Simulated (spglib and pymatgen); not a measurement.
Simulated powder pattern, Cu Kα, λ = 1.54184 Å (kinematic, ideal powder, no thermal factors, no anomalous dispersion; the 14 strongest lines at most, above 1 %, up to 2θ = 90°):

| 2θ (°) | I/Imax (%) |
|---|---|
| 19.90 | 72 |
| 30.60 | 100 |
| 32.77 | 24 |
| 36.77 | 100 |
| 38.62 | 45 |
| 41.29 | 50 |
| 45.44 | 30 |
| 50.07 | 36 |
| 53.68 | 20 |
| 55.10 | 20 |
| 57.82 | 17 |
| 68.68 | 27 |
| 78.20 | 17 |
| 80.53 | 22 |

Task: Which structure gives this pattern?
A. YB2Ir3, P6/mmm (No. 191), a = b = 5.4369 Å, c = 3.1503 Å, α = β = 90.00°, γ = 120.00°
B. Y(BIr)2, Fddd, origin choice 1 (No. 70), a = 5.7404 Å, b = 9.3242 Å, c = 10.9324 Å, α = β = γ = 90.00°
C. Y3IrI3, P2₁/m (No. 11), a = 8.8072 Å, b = 4.2876 Å, c = 12.2613 Å, α = γ = 90.00°, β = 93.86°
D. Y(SiIr)2, P4/nmm, origin choice 1 (No. 129), a = b = 4.0954 Å, c = 9.7147 Å, α = β = γ = 90.00°

Result: B, Y(BIr)2, Fddd, origin choice 1 (No. 70), a = 5.7404 Å, b = 9.3242 Å, c = 10.9324 Å, α = β = γ = 90.00°

Other candidates: Y3IrI3, DFT-relaxed, Materials Project mp-28748; YB2Ir3, DFT-relaxed, Materials Project mp-31098; Y(SiIr)2, DFT-relaxed, Materials Project mp-3896.

Coordinates from mp-14622 of the Materials Project (computed, not measured). Analysis: spglib and pymatgen, 0.01 Å.
